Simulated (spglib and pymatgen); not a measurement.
Space group Fm-3m (No. 225); a = 6.213 Å, b = 6.213 Å, c = 6.213 Å, α = 90.00°, β = 90.00°, γ = 90.00°

```
atom  site  symmetry       x       y       z
----  ----  --------  ------  ------  ------
Li      8c      -43m  0.2500  0.2500  0.2500
Li      4b      m-3m  0.5000  0.5000  0.5000
Au      4a      m-3m  0.0000  0.0000  0.0000
```

### Question
Describe the stacking of atomic layers parallel to (111) and the surface mesh of an ideal cut.

### Answer
Surface mesh 4.394 Å × 4.394 Å, angle 120.0°, area 16.72 Å². The stacking repeats (up to a lateral shift) every 3.587 Å. Layers (atoms within 0.1 Å grouped), per mesh:

```csv
layer,height (Å),atoms,gap to next (Å)
1,0.00,Li,0.90
2,0.90,Li,0.90
3,1.79,Li,0.90
4,2.69,Au,0.90
```

The structure is the DFT-relaxed one (GGA, GGA+U or r2SCAN) of Materials Project entry mp-11247. (spglib and pymatgen; tolerance 0.01 Å.)
